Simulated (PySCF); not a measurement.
Gas-phase reaction: C₃H₄ (propyne) + H₂O = CH₃OH + C₂H₂ (acetylene)

Energies from PySCF (xtb for GFN2), thermal terms from the rigid-rotor harmonic-oscillator model, ideal gas at 1 bar. The comparison is the NASA 1993 polynomial table, which mixes measured and estimated data. † marks an energy on the PBE0/def2-TZVP geometry and frequencies; other levels use their own. MP2 and CCSD(T) freeze the core. 6-31G* has spherical d functions here. All species are closed-shell singlets. B3LYP is the form with VWN-RPA correlation. MP2 isn't extrapolated to the basis-set limit; its ΔH°(298 K) is 79.9 kJ in def2-SVP and 88.5 kJ in def2-TZVPP. CCSD(T) isn't extrapolated to the basis-set limit; its ΔH°(298 K) is 72.6 kJ in def2-SVP and 80.5 kJ in def2-TZVPP. The harmonic model lacks anharmonicity and excited electronic states, which grow with temperature; levels with a mode under 35 cm⁻¹ are left out. Internal rotation in CH₃OH is treated as a harmonic vibration of one conformer, which makes the entropy rough.

| level | ΔH°(298 K), kJ | minus table | ΔG°(1000 K), kJ |
|---|---|---|---|
| table | 84.6 | - | 83.1 |
| B3LYP/6-31G* | 58.6 | -26.0 | 56.8 |
| B3LYP/def2-TZVP† | 75.0 | -9.6 | 72.8 |
| CCSD(T)/def2-SVP† | 72.6 | -12.0 | 70.4 |
| GFN2-xTB | 55.8 | -28.8 | 55.4 |
| HF/6-31G* | 59.4 | -25.2 | 58.4 |
| MP2/def2-TZVPP† | 88.5 | 3.9 | 86.3 |
| PBE/def2-SVP | 71.4 | -13.2 | 70.9 |
| PBE/def2-TZVP† | 81.4 | -3.2 | 79.2 |
| PBE0/def2-TZVP | 82.6 | -2.0 | 80.4 |
| LDA/def2-TZVP† | 88.3 | 3.7 | 86.1 |
| ωB97M-V/def2-TZVP† | 77.3 | -7.3 | 75.1 |
